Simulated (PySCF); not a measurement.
Gas-phase reaction: 5 SiO(OH)₂ + SiOF₂ + 2 SiHF ⇌ 2 Si₂O₂ + 4 SiF(OH)₃

Computed with PySCF (xtb for GFN2) and rigid-rotor harmonic-oscillator thermochemistry at 1 bar. † marks an energy on the PBE0/def2-TZVP geometry and frequencies; other levels use their own. MP2 freezes the core. 6-31G* has spherical d functions here. All species are closed-shell singlets. No R ln 2 is added for the mirror-image form of SiF(OH)₃. SiO(OH)₂, SiOF₂, SiHF, Si₂O₂, SiF(OH)₃: computed as isolated molecules; such fragments, hydroxides, amides, oligomers or adducts are transient or little studied in the gas. MP2 isn't extrapolated to the basis-set limit; its ΔH°(298 K) is -1198.6 kJ in def2-SVP and -1187.9 kJ in def2-TZVPP. The harmonic model lacks anharmonicity and excited electronic states, which grow with temperature; levels with a mode under 35 cm⁻¹ are left out. Internal rotation in SiO(OH)₂, SiF(OH)₃ is treated as a harmonic vibration of one conformer, which makes the entropy rough.

| level | ΔE electronic, kJ | ΔH°(298 K), kJ | ΔS°(298 K), J/K | ΔG°(1400 K), kJ |
|---|---|---|---|---|
| GFN2-xTB | -218 | -203 | -377 | 282 |
| HF/6-31G* | -1359 | -1338 | -329 | -919 |
| HF/def2-TZVP† | -1338 | -1312 | -363 | -841 |
| M06-2X/def2-TZVP† | -1329 | -1303 | -363 | -833 |
| MP2/def2-SVP† | -1225 | -1199 | -363 | -728 |
| r2SCAN/def2-TZVP† | -1199 | -1173 | -363 | -703 |
| ωB97M-V/def2-TZVP† | -1275 | -1248 | -363 | -778 |
| ωB97X-V/def2-TZVP† | -1256 | -1230 | -363 | -760 |
ΔH° is lowest at HF/6-31G* and highest at GFN2-xTB. No reference value is set beside these.
